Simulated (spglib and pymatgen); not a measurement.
**BaSiO₃: a form to analyse**

```yaml
crystal:
  lattice:
    - [4.63802, 0.00000, 0.00000]
    - [0.00000, 5.69167, 0.00000]
    - [0.00000, 0.00000, 12.70791]
  atoms:
    - { symbol: Ba, position: [0.72941, 0.81560, 0.85791] }
    - { symbol: Ba, position: [0.77059, 0.18440, 0.35791] }
    - { symbol: Ba, position: [0.22941, 0.68440, 0.14209] }
    - { symbol: Ba, position: [0.27059, 0.31560, 0.64209] }
    - { symbol: Si, position: [0.18108, 0.30347, 0.92703] }
    - { symbol: Si, position: [0.31892, 0.69653, 0.42703] }
    - { symbol: Si, position: [0.68108, 0.19653, 0.07297] }
    - { symbol: Si, position: [0.81892, 0.80347, 0.57297] }
    - { symbol: O, position: [0.24022, 0.58017, 0.90636] }
    - { symbol: O, position: [0.25978, 0.41983, 0.40636] }
    - { symbol: O, position: [0.74022, 0.91983, 0.09364] }
    - { symbol: O, position: [0.75978, 0.08017, 0.59364] }
    - { symbol: O, position: [0.24951, 0.12164, 0.83252] }
    - { symbol: O, position: [0.25049, 0.87836, 0.33252] }
    - { symbol: O, position: [0.74951, 0.37836, 0.16748] }
    - { symbol: O, position: [0.75049, 0.62164, 0.66748] }
    - { symbol: O, position: [0.67084, 0.72318, 0.45744] }
    - { symbol: O, position: [0.82916, 0.27682, 0.95744] }
    - { symbol: O, position: [0.17084, 0.77682, 0.54256] }
    - { symbol: O, position: [0.32916, 0.22318, 0.04256] }
```

Task: Give the reciprocal lattice vectors (with 2π) and the volume of the Brillouin zone.

Result: rows in 1/Å:
```
1.3547  0.0000  0.0000
0.0000  1.1039  0.0000
0.0000  0.0000  0.4944
```

Zone volume 0.7394 Å⁻³.

Task: Reduce the Γ-centred 10×8×4 Monkhorst–Pack mesh by symmetry and time reversal: how many points are left?

Result: 90 of 320.

Coordinates from mp-7339 of the Materials Project (computed, not measured). Analysis: spglib and pymatgen, 0.01 Å.
